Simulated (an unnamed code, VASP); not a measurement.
# W2SeS3 (2H-WS2 under 2H-WSSe, AA'): VASP beside the unnamed code, part 2 of 2

Wanted: the spread between two codes on one cell, functional and k mesh. Of the first pair: The structure shown is the start of the unnamed-code relaxation below; VASP solves that cell, so the two are compared at the walk's first step.

VASP 6.6.1 and the unnamed code.

So far: Set-up; the unnamed code: relaxation, PBE with D3(BJ); VASP: single point, PBE with D3(BJ), start cell, pair 1.

## 4. Differences

Known differences besides the potentials themselves: the unnamed code cuts the interaction across the vacuum, VASP repeats the sheet with a dipole correction (LDIPOL); the data sets hold 62 valence electrons in the unnamed code (on its default PAW (the set named soft_2) files) and 36 in VASP; the cutoff is 420 eV in the unnamed code and 520 eV in VASP. Total energies have different zeros and are not compared.

Forces (eV/Å; atoms numbered as in POSCAR):

```csv
atom,"unnamed code x, y, z","VASP x, y, z"
S1,"0.000, 0.000, 2.806","0.000, 0.000, 2.895"
S2,"0.000, 0.000, -2.751","0.000, 0.000, -2.839"
S3,"0.000, 0.000, -2.391","0.000, 0.000, -2.481"
W4,"0.000, 0.000, 0.009","0.000, 0.000, 0.008"
W5,"0.000, 0.000, -0.196","0.000, 0.000, -0.166"
Se6,"0.000, 0.000, 2.524","0.000, 0.000, 2.583"
```

The forces differ by 40 meV/Å r.m.s., which is 3.1 % of the r.m.s. force of 1.276 eV/Å (both taken over all components). Where the cell holds vacuum, a pressure given here is an average over it and none of the material.

## 5. The unnamed code: relaxation, PBE with D3(BJ)

This run makes the geometry at which the two programs are then compared.

The structure compared here is the end of the unnamed-code relaxation.

This is the run of step 2 again, met here at its other cell.

## 6. VASP: single point, PBE with D3(BJ), relaxed cell, pair 2

The same cell, functional, mesh and smearing now go to VASP, with its own data sets.

INCAR

```
SYSTEM = W2SeS3
PREC = Accurate
ENCUT = 520
EDIFF = 1E-06
NELM = 120
ISMEAR = -1
SIGMA = 0.05
LREAL = .FALSE.
ALGO = Normal
GGA = PE
IVDW = 12
NBANDS = 24
LASPH = .TRUE.
LORBIT = 11
LWAVE = .FALSE.
LCHARG = .FALSE.
ISIF = 2
LDIPOL = .TRUE.
IDIPOL = 3
DIPOL = 0.5 0.5 0.319
LVHAR = .TRUE.
GGA_COMPAT = .FALSE.
EFERMI = MIDGAP
NELMDL = -8
KPAR = 2
```

POSCAR

```
W2SeS3
1.0
    3.1867119167      0.0000000000      0.0000000000
   -1.5933559583      2.7597734744      0.0000000000
    0.0000000000      0.0000000000     44.0608660825
S W Se
3 2 1
Direct
    0.3333333333      0.6666666667      0.2127715239
    0.3333333333      0.6666666667      0.2838188298
    0.0000000000      0.0000000000      0.4261094247
    0.0000000000      0.0000000000      0.2483117100
    0.3333333333      0.6666666667      0.3908217798
    0.0000000000      0.0000000000      0.3515613445
```

KPOINTS

```
Automatic mesh
0
Gamma
12 12 1
0 0 0
```

Potentials, in the order of the species: S, W and Se (PBE family, release 64).

Launch:

```sh
$ mpirun -np 2 vasp_std
```

Numbers of over 12 decimals in the logs are rounded to 6 here.

The log of the run:

```text
[... set-up lines as in an earlier step ...]
 entering main loop
       N       E                     dE             d eps       ncg     rms          rms(c)
DAV:   1     0.292679683819E+03    0.29268E+03   -0.12290E+04   920   0.111E+03
DAV:   2    -0.753600617238E+01   -0.30022E+03   -0.28999E+03  1424   0.217E+02
DAV:   3    -0.478734064871E+02   -0.40337E+02   -0.40117E+02  1168   0.931E+01
DAV:   4    -0.489319848463E+02   -0.10586E+01   -0.10529E+01  1272   0.185E+01
[...]
DAV:  26    -0.462932402107E+02   -0.60110E-05   -0.10268E-07   712   0.867E-04    0.552E-04
DAV:  27    -0.462932441621E+02   -0.39514E-05   -0.97088E-08   720   0.993E-04    0.262E-04
DAV:  28    -0.462932447886E+02   -0.62643E-06   -0.14248E-08   648   0.619E-04
   1 F= -.48572648E+02 E0= -.48572648E+02  d E =-.475325E-06
```

Hardware: 2 MPI ranks of Intel Xeon Platinum 8259CL at 2.50GHz (Skylake/Cascade Lake), shared host.

From OUTCAR (step 6):

```text
 Edisp (eV)   -2.27940

  Total      -0.44728    -0.44728    -0.37965    -0.00000     0.00000    -0.00000
  in kB      -1.84935    -1.84935    -1.56973    -0.00000     0.00000    -0.00000
  external pressure =       -1.76 kB  Pullay stress =        0.00 kB

 POSITION                                       TOTAL-FORCE (eV/Angst)
 -----------------------------------------------------------------------------------
     -0.00000      1.83985      9.37490         0.000000     -0.000000      0.064265
     -0.00000      1.83985     12.50530         0.000000      0.000000     -0.062129
      0.00000      0.00000     18.77475         0.000000     -0.000000     -0.056304
      0.00000      0.00000     10.94083        -0.000000      0.000000     -0.003788
     -0.00000      1.83985     17.21995         0.000000     -0.000000      0.022624
      0.00000      0.00000     15.49010        -0.000000     -0.000000      0.035332
 -----------------------------------------------------------------------------------
    total drift:                                0.000000     -0.000000      0.000129

  FREE ENERGIE OF THE ION-ELECTRON SYSTEM (eV)
  ---------------------------------------------------
  free  energy   TOTEN  =       -48.5726481194 eV

  energy  without entropy=      -48.5726476440  energy(sigma->0) =      -48.57264788

[... 1 part as in an earlier step ...]

[... 2 further parts left out ...]
[key lines of the parts left out:]
E-fermi :  -1.6189
```

## 7. Differences

What differs besides the data sets and the points named for the pairs above, as far as they apply: the data sets hold 62 valence electrons in the unnamed code (on its default PAW (the set named soft_2) files) and 36 in VASP. Total energies have different zeros and are not compared.

The two programs side by side:

```csv
quantity,unnamed code,VASP,difference
gap on the k mesh (eV),1.152,1.163,-0.011
```

Forces (eV/Å; atoms numbered as in POSCAR):

```csv
atom,"unnamed code x, y, z","VASP x, y, z"
S1,"0.000, 0.000, 0.002","0.000, 0.000, 0.064"
S2,"0.000, 0.000, -0.002","0.000, 0.000, -0.062"
S3,"0.000, 0.000, 0.001","0.000, 0.000, -0.056"
W4,"0.000, 0.000, -0.002","0.000, 0.000, -0.004"
W5,"0.000, 0.000, 0.001","0.000, 0.000, 0.023"
Se6,"0.000, 0.000, 0.000","0.000, 0.000, 0.035"
```

The forces differ by 26 meV/Å r.m.s., where the r.m.s. force is 0.001 eV/Å in the unnamed code and 0.027 eV/Å in VASP: the atoms lie near their places of rest in the unnamed code, so a percentage would say little (all taken over all components). A gap on the mesh is an upper bound, since the band edges may lie between its points; neither run holds spin-orbit coupling, which can move the band edges of a compound of W. Where the cell holds vacuum, a pressure given here is an average over it and none of the material.

## 8. What came out

| Property | Result |
| --- | --- |
| r.m.s. force difference (single point, PBE with D3(BJ), start cell, pair 1) | 3.1 % of the r.m.s. force |
| r.m.s. force difference (single point, PBE with D3(BJ), relaxed cell, pair 2) | 26 meV/Å |

What this shows: The r.m.s. force difference is 26 meV/Å (single point, PBE with D3(BJ), relaxed cell, pair 2), beyond the 12 meV/Å picked in this series as the mark of a large difference. The data sets hold unlike numbers of valence electrons (62 in the unnamed code and 36 in VASP), so part of the differences may come from the potentials. What causes the difference of the single point, PBE with D3(BJ), start cell, pair 1 pair stays open here. What causes the difference of the single point, PBE with D3(BJ), relaxed cell, pair 2 pair stays open here. How closely two codes agree says nothing of how well the functional describes the real material.

[Lines on the potential files, build, host, timing and source positions are cut from VASP's logs without a mark.]

[Logs are printed without paths, hosts, clocks, repeated set-up lines and the standing remarks that a program may print on its own settings, such as how far it seeks lower states.]

[Hosts, paths, dates, database ids (printed as entryN), source tags and the programs' standing remarks are cut or masked in the printed files.]

[VASP runs that did not converge can be left out without a line of their own.]
